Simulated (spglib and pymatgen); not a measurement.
Space group Cmcm (No. 63); a = 4.023 Å, b = 16.184 Å, c = 3.954 Å, α = 90.00°, β = 90.00°, γ = 90.00°

```tsv
atom	site	symmetry	x	y	z
Y	4c	m2m	0.0000	0.1082	0.2500
Co	4c	m2m	0.0000	0.3205	0.2500
Si	4c	m2m	0.0000	0.4567	0.2500
Si	4c	m2m	0.0000	0.2502	0.7500
```

What layers does a cut along (110) meet, and what is the surface unit cell?

Surface mesh 3.954 Å × 8.338 Å, angle 90.0°, area 32.97 Å². The stacking repeats (up to a lateral shift) every 3.905 Å. Layers (atoms within 0.1 Å grouped), per mesh:

```tsv
layer	height (Å)	atoms	gap to next (Å)
1	0.00	Y	0.55
2	0.55	Si	0.27
3	0.83	Co	0.53
4	1.36	Si	0.34
5	1.70	Si	0.53
6	2.23	Co	0.27
7	2.51	Si	0.55
8	3.06	Y	0.84
```

Structure: Materials Project mp-1078782, relaxed with DFT. By spglib and pymatgen, symprec 0.01 Å.
